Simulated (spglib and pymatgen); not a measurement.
Space group P6₃/mcm (No. 193); a = 9.6609 Å, b = 9.6609 Å, c = 7.3213 Å, α = 90.00°, β = 90.00°, γ = 120.00°

```json
[
 {"atom": "La", "site": "6g", "symmetry": "m2m", "x": "0.2362", "y": "0.2362", "z": "0.7500"},
 {"atom": "La", "site": "4d", "symmetry": "3.2", "x": "0.3333", "y": "0.6667", "z": "0.0000"},
 {"atom": "P", "site": "2b", "symmetry": "-3.m", "x": "0.0000", "y": "0.0000", "z": "0.0000"},
 {"atom": "Pb", "site": "6g", "symmetry": "m2m", "x": "0.4019", "y": "0.4019", "z": "0.2500"}
]
```

Q: Decompose the zone-centre vibrations into irreducible representations and say which are IR or Raman active.

A: Point group 6/mmm, 18 atoms in the primitive cell, 54 modes. Γ = 2A1g + 3A2g + B1g + 2B2g + 3E1g + 5E2g + 4A2u + 4B1u + 2B2u + 6E1u + 4E2u. Acoustic: A2u + E1u. IR active: 3A2u + 5E1u. Raman active: 2A1g + 3E1g + 5E2g. Silent: 3A2g + B1g + 2B2g + 4B1u + 2B2u + 4E2u. (Labels as in phonopy's character tables, standard setting.)

The structure is the DFT-relaxed one (GGA, GGA+U or r2SCAN) of Materials Project entry mp-1188357. Worked out with spglib and pymatgen to 0.01 Å.
